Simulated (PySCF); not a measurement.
B3LYP has the VWN-RPA correlation part, as in Gaussian. 

Cartesian coordinates (Å):
```xyz
11

Cd    -0.1367    -0.1056     0.1073
N     -2.0672    -0.1441    -0.5239
C     -2.7316    -1.4344    -0.6482
C     -2.4744     0.7891    -1.5657
H     -3.8324    -1.2928    -0.5780
H     -2.5375    -1.9615    -1.6121
H     -2.4358    -2.1106     0.1736
H     -2.2590     0.4430    -2.6042
H     -3.5724     0.9552    -1.5063
H     -1.9873     1.7708    -1.4276
Br     2.0719     0.0504     1.1063
```
Charge 0, multiplicity 1.

Task: Give the HOMO–LUMO gap, charge on the central atom (Mulliken) and total energy at the level B3LYP-D3(BJ)/def2-TZVP // TPSS-D3(BJ)/def2-SVP (PySCF 2.14.0).

Result: 
```
Property                                      Result
-------------------------------------  -------------
HOMO–LUMO gap                                4.05 eV
charge on the central atom (Mulliken)         0.66 e
total energy                           -2876.6845 Ha
```
